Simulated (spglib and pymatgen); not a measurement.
```cif
data_Ce4Cu4Si8
_chemical_formula_sum 'Ce4 Si8 Cu4'
_space_group_name_H-M_alt 'Cmcm'
_space_group_IT_number 63
_space_group_name_Hall '-C 2c 2'
_cell_length_a 4.20500
_cell_length_b 16.42378
_cell_length_c 4.11520
_cell_angle_alpha 90.000
_cell_angle_beta 90.000
_cell_angle_gamma 90.000
loop_
_atom_site_label
_atom_site_type_symbol
_atom_site_symmetry_multiplicity
_atom_site_Wyckoff_symbol
_atom_site_fract_x
_atom_site_fract_y
_atom_site_fract_z
_atom_site_occupancy
Ce1 Ce 4 c 0.00000 0.10430 0.75000 1
Si1 Si 4 c 0.00000 0.53643 0.25000 1
Si2 Si 4 c 0.00000 0.24884 0.25000 1
Cu1 Cu 4 c 0.00000 0.67861 0.25000 1
```

Q: What layers does a cut along (010) meet, and what is the surface unit cell?

A: Surface mesh 4.115 Å × 4.205 Å, angle 90.0°, area 17.30 Å². The stacking repeats (up to a lateral shift) every 8.212 Å. Layers (atoms within 0.1 Å grouped), per mesh:

```tsv
layer	height (Å)	atoms	gap to next (Å)
1	0.00	Cu	1.17
2	1.17	Si2	1.17
3	2.34	Cu	1.22
4	3.57	Ce	1.11
5	4.68	Si	1.20
6	5.88	Si	1.11
7	6.99	Ce	1.22
```

Coordinates from mp-1080057 of the Materials Project (computed, not measured). By spglib and pymatgen, symprec 0.01 Å.
